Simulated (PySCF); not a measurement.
Positional isomers: styrene silyl+vinyl. Gas-phase values, no solvent. One relaxed conformer stands for each flexible species; it need not be the lowest. Strings in code marks are SMILES.

The four lowest singlet excitations (Tamm–Dancoff). Calculation: PBE-D3(BJ)/def2-TZVP // B3LYP-D3(BJ)/def2-SVP (PySCF 2.14.0). Excitations are Tamm–Dancoff values on a coarser integration grid. The basis has no diffuse functions, so Rydberg states are missing or too high.

| state | energy (eV) | wavelength (nm) | oscillator strength |
|---|---|---|---|
| S1 | 4.19 | 296 | 0.032 |
| S2 | 4.39 | 282 | 0.014 |
| S3 | 4.42 | 281 | 0.069 |
| S4 | 4.54 | 273 | 0.015 |

### Question
Say which member gives these states.
A) `C=C/C=C/c1ccc([SiH3])cc1` (C–C–C–C torsion 180°, C–C–C–C torsion -2°)
B) `C=C/C(=C\[SiH3])c1ccccc1` (C–C–C–C torsion -167°, C–C–C–C torsion -127°)
C) `C=C/C([SiH3])=C\c1ccccc1` (C–C–C–Si torsion -18°, C–C–C–C torsion 148°)
D) `C=CC(=C)c1ccc([SiH3])cc1` (C–C–C–C torsion -170°, C–C–C–C torsion -127°)

### Answer
D, `C=CC(=C)c1ccc([SiH3])cc1` (C–C–C–C torsion -170°, C–C–C–C torsion -127°)
